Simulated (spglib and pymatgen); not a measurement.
TiSiRh: orthorhombic, a = 6.2628 Å, b = 3.8029 Å, c = 7.2265 Å, α = 90.00°, β = 90.00°, γ = 90.00°.

### Question
Give the spacings of the planes (1 0 -1) and (1 -2 1) and the angle between them.

### Answer
d(1 0 -1) = 4.733 Å, d(1 -2 1) = 1.764 Å, angle between normals 87.0°; both lie in the zone [-1 -1 -1].

### Question
Compute d for (2 -1 3) and (-1 2 2) and their interplanar angle.

### Answer
d(2 -1 3) = 1.706 Å, d(-1 2 2) = 1.625 Å, angle between normals 101.9°; both lie in the zone [-8 -7 3].

### Question
Give the spacings of the planes (2 3 -2) and (322) and the angle between them.

### Answer
d(2 3 -2) = 1.117 Å, d(322) = 1.310 Å, angle between normals 44.0°; both lie in the zone [2 -2 -1].

Coordinates from mp-672645 of the Materials Project (computed, not measured). By spglib and pymatgen, symprec 0.01 Å.
